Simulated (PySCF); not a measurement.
BrHMgS, SMILES [SH][Mg][Br]. Heavy atoms are numbered as in [Mg:1]([Br:2])[SH:3]. Hydrogens are named by the atom that carries them.

Geometry optimised at B3LYP-D3(BJ)/def2-TZVP. The values are those of a single conformer.

Calculation: PBE0/pcSseg-2 in PySCF.

GIAO shieldings, no solvent; atoms alike by connectivity are averaged. δ = σ(ref) − σ: ³³S against H2S (σ = 711.3 ppm); ¹H against TMS (σ = 31.54 ppm), references at their B3LYP-D3(BJ)/def2-TZVP geometries, non-relativistic (without spin–orbit terms, shifts of atoms bonded to Cl or Br come out too high).

```csv
nucleus,atoms,count,δ (ppm)
³³S,S3 (SH),1,-124.0
¹H,H on S3,1,-0.81
```
